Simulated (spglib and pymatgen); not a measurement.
Space group C2/c (No. 15); a = 12.389 Å, b = 5.184 Å, c = 11.434 Å, α = γ = 90.00°, β = 98.53°

```csv
atom,site,symmetry,x,y,z
Ni,8f,1,0.2645,0.3205,0.1440
Te,4e,2,0.0000,0.1840,0.2500
Te,8f,1,0.1342,0.1855,0.5565
O,8f,1,0.2660,0.0091,0.5261
O,8f,1,0.2990,0.1547,0.3026
O,8f,1,0.1127,0.1489,0.1313
O,8f,1,0.0823,0.0479,0.8543
```

Q: Which reflections appear in the electron diffraction pattern down [111]?

A: one of each Friedel pair, out to 0.72 1/Å (kinematic intensities, thin crystal, no double diffraction; above 0.5 % of the strongest):

```tsv
hkl	g (1/Å)	d (Å)	I (%)
1 -1 0	0.209	4.774	76
2 0 -2	0.222	4.501	1.4
1 1 -2	0.266	3.756	1.6
3 -1 -2	0.340	2.941	3.3
0 2 -2	0.424	2.356	1.4
3 1 -4	0.443	2.255	8.1
4 0 -4	0.444	2.250	12
4 -2 -2	0.519	1.926	52
2 2 -4	0.532	1.878	100
5 -1 -4	0.535	1.870	2.1
1 -3 2	0.614	1.628	1.1
3 -3 0	0.628	1.591	6.6
6 0 -6	0.667	1.500	67
1 3 -4	0.677	1.477	56
4 2 -6	0.697	1.435	3.2
5 -3 -2	0.715	1.398	72
```

Structure: Materials Project mp-17360, relaxed with DFT. Worked out with spglib and pymatgen to 0.01 Å.
